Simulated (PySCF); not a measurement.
Gas-phase reaction: 4 Cl + C2H2 (acetylene) ⇌ 2 CHCl2

Method: PySCF energies (xtb for GFN2) plus ideal-gas RRHO corrections (1 bar). † marks an energy on the PBE0/def2-TZVP geometry and frequencies; other levels use their own. CCSD(T) freezes the core. Open shells (unrestricted): Cl (multiplicity 2), CHCl2 (multiplicity 2); the rest are closed-shell singlets. GFN2 has no spin-polarisation term. Spin-orbit splitting is ignored; it lowers the true energy and changes the entropy of Cl. CHCl2: computed as isolated molecules; such fragments, hydroxides, amides, oligomers or adducts are transient or little studied in the gas. CCSD(T) isn't extrapolated to the basis-set limit.

```json
[
 {"level": "BLYP/def2-TZVP†", "ΔH°(298 K), kJ": "…"},
 {"level": "CCSD(T)/def2-SVP†", "ΔH°(298 K), kJ": "-432"},
 {"level": "GFN2-xTB", "ΔH°(298 K), kJ": "-544"},
 {"level": "PBE/def2-SVP", "ΔH°(298 K), kJ": "-631"},
 {"level": "r2SCAN/def2-TZVP†", "ΔH°(298 K), kJ": "-622"},
 {"level": "ωB97M-V/def2-TZVP†", "ΔH°(298 K), kJ": "…"},
 {"level": "ωB97X-V/def2-TZVP†", "ΔH°(298 K), kJ": "…"}
]
```

Question: Fill in the missing entries.

Answer: 
- BLYP/def2-TZVP†, ΔH°(298 K), kJ: -523
- ωB97M-V/def2-TZVP†, ΔH°(298 K), kJ: -571
- ωB97X-V/def2-TZVP†, ΔH°(298 K), kJ: -583
